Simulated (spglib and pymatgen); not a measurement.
# Ba5Al5Sn: a form to analyse

This cell was written in a non-standard basis with a shifted origin.

```
CELL_PARAMETERS angstrom
      1.30413     3.12652    -5.04621
     -7.52274   -10.32161    -1.01882
      0.01879     5.52198    14.40670
ATOMIC_POSITIONS crystal
  Al 0.83268 0.52040 0.19625
  Al 0.76641 0.98726 0.66312
  Al 0.82902 0.51674 0.01854
  Al 0.36581 0.52040 0.19625
  Al 0.48092 0.16864 0.01854
  Ba 0.28798 0.97570 0.35187
  Ba 0.14932 0.83704 0.68521
  Ba 0.49394 0.18166 0.68521
  Ba 0.68862 0.37634 0.35187
  Ba 0.15497 0.84269 0.01854
  Sn 0.82163 0.50935 0.68521
```

Problem. What is the symmetry of this crystal? Give space group, standard cell and sites.

Solution. Hexagonal, point group -6m2, Pearson symbol hP11; the primitive cell holds 11 atoms. Sites, in one of the equivalent choices of origin:

Space group P-6m2 (No. 187); a = b = 6.0778 Å, c = 11.2794 Å, α = β = 90.00°, γ = 120.00°

```json
[
 {"atom": "Ba", "site": "2i", "symmetry": "3m.", "x": "0.6667", "y": "0.3333", "z": "0.2003"},
 {"atom": "Ba", "site": "2g", "symmetry": "3m.", "x": "0.0000", "y": "0.0000", "z": "0.3277"},
 {"atom": "Ba", "site": "1c", "symmetry": "-6m2", "x": "0.3333", "y": "0.6667", "z": "0.0000"},
 {"atom": "Al", "site": "3k", "symmetry": "mm2", "x": "0.5110", "y": "0.0221", "z": "0.5000"},
 {"atom": "Al", "site": "2h", "symmetry": "3m.", "x": "0.3333", "y": "0.6667", "z": "0.3259"},
 {"atom": "Sn", "site": "1a", "symmetry": "-6m2", "x": "0.0000", "y": "0.0000", "z": "0.0000"}
]
```

Coordinates from mp-570677 of the Materials Project (computed, not measured). By spglib and pymatgen, symprec 0.01 Å.
